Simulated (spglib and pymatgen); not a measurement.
Simulated powder pattern, Cu Kα1, λ = 1.54056 Å (kinematic, ideal powder, no thermal factors, no anomalous dispersion; the 14 strongest lines at most, above 1 %, up to 2θ = 90°):

| 2θ (°) | I/Imax (%) |
|---|---|
| 32.82 | 46 |
| 34.00 | 100 |
| 34.14 | 38 |
| 36.89 | 10 |
| 39.69 | 66 |
| 40.04 | 56 |
| 53.33 | 21 |
| 57.39 | 16 |
| 60.96 | 8.2 |
| 65.34 | 23 |
| 68.41 | 13 |
| 72.27 | 9.6 |
| 73.86 | 14 |
| 75.23 | 8.8 |

Question: Which structure gives this pattern?
A) LaSbRh, Pnma (No. 62), a = 7.5962 Å, b = 4.6857 Å, c = 7.9176 Å, α = β = γ = 90.00°
B) Ho5SbPd2, I4/mcm (No. 140), a = b = 7.6837 Å, c = 13.5521 Å, α = β = γ = 90.00°
C) SbRhSe, P2₁3 (No. 198), a = b = c = 6.2614 Å, α = β = γ = 90.00°
D) HoSbRh, Pnma (No. 62), a = 7.1166 Å, b = 4.5375 Å, c = 7.7719 Å, α = β = γ = 90.00°

Answer: D, HoSbRh, Pnma (No. 62), a = 7.1166 Å, b = 4.5375 Å, c = 7.7719 Å, α = β = γ = 90.00°

Other candidates: SbRhSe, DFT-relaxed, Materials Project mp-1102366; LaSbRh, DFT-relaxed, Materials Project mp-1211458; Ho5SbPd2, DFT-relaxed, Materials Project mp-1212203.

Coordinates from mp-1212118 of the Materials Project (computed, not measured). Analysis: spglib and pymatgen, 0.01 Å.
